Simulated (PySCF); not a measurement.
Gas-phase reaction: 2 HPO2 + 2 O ⇌ 2 PO2 + H2O2

Energies from PySCF, thermal terms from the rigid-rotor harmonic-oscillator model, ideal gas at 1 bar. † marks an energy on the PBE0/def2-TZVP geometry and frequencies; other levels use their own. MP2 freezes the core. Open shells (unrestricted): O (multiplicity 3), PO2 (multiplicity 2); the rest are closed-shell singlets. Spin-orbit splitting is ignored; it lowers the true energy and changes the entropy of O. HPO2: computed as isolated molecules; such fragments, hydroxides, amides, oligomers or adducts are transient or little studied in the gas. MP2 isn't extrapolated to the basis-set limit.

PBE0/def2-TZVP gives ΔH°(298 K) = -293 kJ.

### Question
What do MP2/def2-TZVPP†, HF/def2-TZVP†, LDA/def2-TZVP† give?

### Answer
MP2/def2-TZVPP†: -318 kJ; HF/def2-TZVP†: 169 kJ; LDA/def2-TZVP†: -527 kJ. For scale, ΔH°(298 K) is -293 kJ at this level, -264 kJ at ωB97M-V/def2-TZVP†, and runs from -946 to 208 kJ over the 20 levels computed († marks an energy on the PBE0/def2-TZVP geometry).
